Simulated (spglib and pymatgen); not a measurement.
**TbMoClO$_{4}$: one structure**

Space group C2/m (No. 12); a = 10.3465 Å, b = 7.3600 Å, c = 6.9392 Å, α = 90.00°, β = 107.15°, γ = 90.00°

| atom | site | symmetry | x | y | z |
|---|---|---|---|---|---|
| Tb | 4i | m | 0.2217 | 0.0000 | 0.1123 |
| Mo | 4i | m | 0.1375 | 0.5000 | 0.2689 |
| Cl | 4i | m | 0.0104 | 0.0000 | 0.7665 |
| O | 4i | m | 0.2935 | 0.0000 | 0.4653 |
| O | 8j | 1 | 0.1988 | 0.3102 | 0.1524 |
| O | 4i | m | 0.4578 | 0.0000 | 0.2033 |

Question: List the spots of the zero-order Laue zone for the beam along [101].

Answer: one of each Friedel pair, out to 0.82 1/Å (kinematic intensities, thin crystal, no double diffraction; above 0.5 % of the strongest):

```json
[
 {"hkl": "1 1 -1", "g (1/Å)": "0.206", "d (Å)": "4.854", "I (%)": "1.3"},
 {"hkl": "1 -1 -1", "g (1/Å)": "0.206", "d (Å)": "4.854", "I (%)": "1.3"},
 {"hkl": "020", "g (1/Å)": "0.272", "d (Å)": "3.680", "I (%)": "100"},
 {"hkl": "2 0 -2", "g (1/Å)": "0.310", "d (Å)": "3.229", "I (%)": "1.3"},
 {"hkl": "2 2 -2", "g (1/Å)": "0.412", "d (Å)": "2.427", "I (%)": "8.6"},
 {"hkl": "2 -2 -2", "g (1/Å)": "0.412", "d (Å)": "2.427", "I (%)": "8.6"},
 {"hkl": "1 3 -1", "g (1/Å)": "0.436", "d (Å)": "2.293", "I (%)": "4.9"},
 {"hkl": "1 -3 -1", "g (1/Å)": "0.436", "d (Å)": "2.293", "I (%)": "4.9"},
 {"hkl": "040", "g (1/Å)": "0.543", "d (Å)": "1.840", "I (%)": "46"},
 {"hkl": "4 0 -4", "g (1/Å)": "0.619", "d (Å)": "1.614", "I (%)": "4.7"},
 {"hkl": "2 4 -2", "g (1/Å)": "0.626", "d (Å)": "1.599", "I (%)": "1.8"},
 {"hkl": "2 -4 -2", "g (1/Å)": "0.626", "d (Å)": "1.599", "I (%)": "1.8"},
 {"hkl": "4 2 -4", "g (1/Å)": "0.676", "d (Å)": "1.478", "I (%)": "6.9"},
 {"hkl": "4 -2 -4", "g (1/Å)": "0.676", "d (Å)": "1.478", "I (%)": "6.9"},
 {"hkl": "060", "g (1/Å)": "0.815", "d (Å)": "1.227", "I (%)": "23"}
]
```

The structure is the DFT-relaxed one (GGA, GGA+U or r2SCAN) of Materials Project entry mp-558223. Worked out with spglib and pymatgen to 0.01 Å.
